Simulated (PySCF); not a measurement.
MgFI, SMILES [F][Mg][I].

Geometry optimised at PBE0-D3(BJ)/def2-TZVP. The def2 effective core potentials stand for the cores of I; spin–orbit coupling is left out.

These are PBE0-D3(BJ)/def2-TZVP in PySCF values and carry that method's errors.

Frequencies are harmonic and unscaled.

Modes within 1.5 cm⁻¹ of each other (mostly degenerate sets) share a row, with their intensities summed.

| mode | ν (cm⁻¹) | IR (km/mol) | Raman (Å⁴/amu) | depolarisation | moving atoms (share of kinetic energy) |
|---|---|---|---|---|---|
| 1–2 | 121 | 128.9 | 3.0 | 0.75 | Mg 68 %, F 30 % |
| 3 | 267 | 6.4 | 10.8 | 0.16 | F 42 %, Mg 33 %, I 25 % |
| 4 | 767 | 150.9 | 0.0 | – | Mg 53 %, F 47 % |
